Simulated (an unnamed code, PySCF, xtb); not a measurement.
The molecule NiSe, closed-shell singlet (lowest of 2S+1 = 1, 3, 5 at CCSD(T)/def2-TZVPP on PBE0 minima; our sources give no spin for the ground state, which may be another). No spin–orbit coupling. Ni is treated without relativity. Se is treated without relativity. The T1 diagnostic near the minimum is 0.117, so single-reference values are doubtful.

Seven points along R, fitted to fifth degree in 1/R; most abundant isotopes. Runs in def2 and cc sets follow the lowest solution found near the PBE0 minimum. The singlet is held restricted. HF and MP2 rows in def2 and cc sets belong to the determinant that coupled cluster picked by its CCSD energy.

Codes used: the unnamed code with Gaussian orbitals; PySCF for LANL2DZ rows; xtb for the GFN methods.

```
level                 r_e (Å)  ω_e (cm⁻¹)  B_e (cm⁻¹)  ω_e x_e (cm⁻¹)  dipole (D)
--------------------  -------  ----------  ----------  --------------  ----------
GFN2-xTB                2.077         299       0.116             2.2           -
HF/def2-TZVPP           2.143         370       0.109             1.4           -
SVWN5/def2-TZVPP        2.056         395       0.119             1.2        2.55
PBE/def2-TZVPP          2.100         368       0.114             1.1        2.80
r2SCAN/def2-TZVPP       2.080         383       0.116             1.1        3.32
B97M-V/def2-TZVPP       2.095         373       0.114             1.1        3.31
B3LYP/LANL2DZ           2.155         365       0.108             2.0        3.74
B3LYP/def2-TZVPP        2.098         373       0.114             1.1        3.45
PBE0/def2-TZVPP         2.079         388       0.116             1.1        3.79
BHLYP/def2-TZVPP        2.082         395       0.116            0.94        4.69
CAM-B3LYP/def2-TZVPP    2.068         401       0.117             1.0        3.74
wB97X-V/def2-TZVPP      2.060         411       0.118            0.99        4.04
wB97M-V/def2-TZVPP      2.064         408       0.118            0.99        3.95
B2PLYP/def2-TZVPP       2.125         315       0.111             2.2           -
CCSD/def2-TZVPP         2.115         365       0.112             1.0           -
```

Correlated levels freeze the inner cores; with def2 sets outer-core shells near the valence are correlated too. Rows in LANL2DZ carry no dispersion term and start afresh at each structure. LANL2DZ brings its own core potentials from Na on.

Doubts at one or more of the structures used: a restricted determinant that unrestricted orbitals would lower (HF/def2-TZVPP, B2PLYP/def2-TZVPP, CCSD/def2-TZVPP); T1 above 0.05 (CCSD/def2-TZVPP).
